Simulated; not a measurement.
**Unnamed-code run on HfPt₃ (P1, 4 atoms in the cell): self-consistent single point**

Method: PBE (plane waves, PAW; the unnamed code).

The input file:

Input for the unnamed code:
```yaml
# HfPt3
crystal:
  lattice:
    - [0.000000, 3.482700, 3.482700]
    - [3.482700, 0.000000, 3.482700]
    - [3.482700, 3.482700, 0.000000]
  atoms:
    - { symbol: Hf, position: [0.008118, 0.014592, -0.017908] }
    - { symbol: Pt, position: [0.498953, 0.492256, 0.503269] }
    - { symbol: Pt, position: [0.243724, 0.244410, 0.262880] }
    - { symbol: Pt, position: [0.749205, 0.748741, 0.751758] }
basis:
  ecutwfc: 30.9 Ry
kpoints:
  mp_grid: { grid: [7, 7, 7] }
hamiltonian:
  xc: pbe
  pseudopotentials: { kind: paw }
scf:
  occupations: { method: fermi_dirac, width: 0.0073 Ry }
output:
  forces: true
  eigenvalues: true
  stress: true
```

Log, with long lists cut:

```
WARN dft: RAYON_NUM_THREADS=1 ignored (pool sized by the plan → 1); use --threads N
Pseudopotentials: kind: paw
Pseudopotential: Hf, paw, valence charge 26
Pseudopotential: Pt, paw, valence charge 18
Crystal: 4 atoms, lattice volume = 84.485 Å³
Basis set: ecut = 420.4159175005146 eV, 1639 PW (Γ), exchange–correlation on 72×72×72 points (8 copies of the dense FFT grid, shifted against one another)
Bands: 48, of which v1, the nominal top of the filled ones, is band 40 counted from 1 (39 counted from 0)
Symmetry: 1 space group operations
Space group: P1 (ITA 1), of the structure as read, at distance tolerance 4.4e-5 Å
k-points: 172 of 343 (time reversal used)
Initial density: superposition of atomic densities (neutral atoms: chi_scale 0, normalization atom), corrected by the library's trained network
Initial wavefunctions: pseudopotential atomic-orbital guess
Eigensolver: davidson
Functional: x = pbe(κ = 0.804, μ = 0.2195149727645171), c = pbe(β = 0.06672455060314922)
SCF iter   1: F=—  HF=-53291.714447 eV  |F-HF|=—  |Δ(HF+E_count)|=         —  Δρ=6.30e-3  dr2=6.85e-2  ethr=1.77e-3  ⟨swp⟩=4.6  Hψ=24354  notcnv=0
all-band conjugate gradients solve this SCF's bands
preconditioner: auto → Kerker (q_TF=auto, 2.704 Å⁻¹)
SCF iter   2: F=—  HF=-53291.711732 eV  |F-HF|=—  |Δ(HF+E_count)|=   2.71e-3  Δρ=3.40e-3  dr2=2.18e-2  ethr=8.57e-5  ⟨swp⟩=1.0  Hψ=9633  notcnv=0
SCF iter   3: F=—  HF=-53291.709424 eV  |F-HF|=—  |Δ(HF+E_count)|=   2.31e-3  Δρ=6.71e-4  dr2=6.19e-4  ethr=2.73e-5  ⟨swp⟩=1.1  Hψ=8238  notcnv=0
SCF iter   4: F=—  HF=-53291.709283 eV  |F-HF|=—  |Δ(HF+E_count)|=   1.40e-4  Δρ=3.93e-4  dr2=9.47e-5  ethr=7.74e-7  ⟨swp⟩=2.0  Hψ=14419  notcnv=0
SCF iter   5: F=—  HF=-53291.709185 eV  |F-HF|=—  |Δ(HF+E_count)|=   9.83e-5  Δρ=1.28e-4  dr2=1.17e-5  ethr=1.18e-7  ⟨swp⟩=2.8  Hψ=15430  notcnv=0
SCF iter   6: F=—  HF=-53291.709181 eV  |F-HF|=—  |Δ(HF+E_count)|=   3.72e-6  Δρ=2.74e-5  dr2=5.51e-7  ethr=1.47e-8  ⟨swp⟩=2.0  Hψ=10108  notcnv=0
SCF iter   7: F=-53291.709181 eV  HF=-53291.709181 eV  |F-HF|=5.01e-9  |Δ(HF+E_count)|=   6.20e-8  Δρ=6.85e-6  dr2=3.13e-8  ethr=1.25e-10  ⟨swp⟩=4.7  Hψ=27662  notcnv=0
SCF 1 converged in 7 iterations: F = -53291.709181 eV  dr2 = 3.13e-8
SCF converged after 7 iterations
Free energy (F): -53291.709181 eV
Harris-Foulkes:  -53291.709181 eV  (|F-HF|=5.01e-9)
Internal energy: -53291.617325 eV  (E = F + TS)
E sigma→0 (E₀):  -53291.663253 eV
Entropy (-TS):   -0.091856 eV (-22.964 meV/atom)
Fermi energy:    16.609311 eV
--- Per-component energies (eV) ---
  E_band       = -768.284758
  E_kinetic    = 2313.322120
  E_local      = -10932.093436  (includes V_loc(G=0)·N_el)
  E_nonlocal   = -644.346450
  E_hartree    = 4546.484181
  E_xc         = -1075.549635
  E_vxc        = -1161.216892  (∫ρ·V_xc dr)
  E_paw        = -35286.792957  (= ΣΔE_a)
  E_vpaw       = 563.074383  (= ΣTr[D̂ρ^β])
  E_aug_tail   = 0.000602  (compensation charges beyond the density's cutoff)
  E_ewald      = -12212.641749
  E_smearing   = -0.091856  (= −TS)
  E_closure    = 0.000000  (closes the sum)
  Σ components = -53291.709181   (vs F -53291.709181, Δ=0.00e0)
--- Forces (eV/Å), atoms counted from 1 ---
  atom   1  Hf     0.01474674     0.02016904    -0.02365769
  atom   2  Pt     0.00861891    -0.00763830     0.01621418
  atom   3  Pt    -0.00858477    -0.00013969    -0.02045733
  atom   4  Pt    -0.01477136    -0.01238891     0.02791322
  max |Σ_I F_I| component: 1.24e-5 eV/Å
--- Stress (GPa, compression-positive) ---
      -26.052062      -0.031837      -0.003360
       -0.031837     -26.063891      -0.051296
       -0.003360      -0.051296     -26.159044
  P = ⅓ Tr σ = -26.0917 GPa (-260.917 kbar)
  The stress holds the Pulay correction. Without it, at fixed plane waves, as pw.x and ABINIT print it: P = -26.1358 GPa
--- Band table (eV; the first three rows and the last of 172) ---
  k-point 0: bands = ["-81.0123", "-81.0048", "-80.7198", "-46.4257", "-35.2450", "-35.2379", "-35.2255", "-35.2163", "-35.2105", "-35.1989", "-34.9315", "-34.9296", "-34.9205", "-14.9472", "-14.9462", "-14.9351", "3.5892", "3.5901", "3.5906", [...]
  k-point 1: bands = ["-81.0123", "-81.0048", "-80.7198", "-46.4257", "-35.2451", "-35.2380", "-35.2254", "-35.2167", "-35.2107", "-35.1985", "-34.9313", "-34.9294", "-34.9207", "-14.9472", "-14.9462", "-14.9359", "3.5890", "3.5901", "3.5906", [...]
  k-point 2: bands = ["-81.0123", "-81.0048", "-80.7199", "-46.4257", "-35.2448", "-35.2381", "-35.2250", "-35.2175", "-35.2111", "-35.1983", "-34.9308", "-34.9289", "-34.9212", "-14.9472", "-14.9463", "-14.9376", "3.5885", "3.5901", "3.5906", [...]
  k-point 171: bands = ["-81.0123", "-81.0048", "-80.7199", "-46.4258", "-35.2476", "-35.2352", "-35.2243", "-35.2177", "-35.2125", "-35.1979", "-34.9328", "-34.9287", "-34.9192", "-14.9507", "-14.9467", "-14.9356", "3.5886", "3.5897", "3.5903", [...]
```

The run converged in 7 iterations.

The starting cell was generated: these elements placed on a structure prototype, without a prior relaxation; it need not be a known phase or ordering of this composition. Its atoms were displaced at random. Spin-orbit coupling is off. Spin polarisation is off. With a pressure of about -26 GPa the cell is away from its equilibrium volume at this level. The unnamed code's pressure includes its estimate of the finite-basis (Pulay) stress.
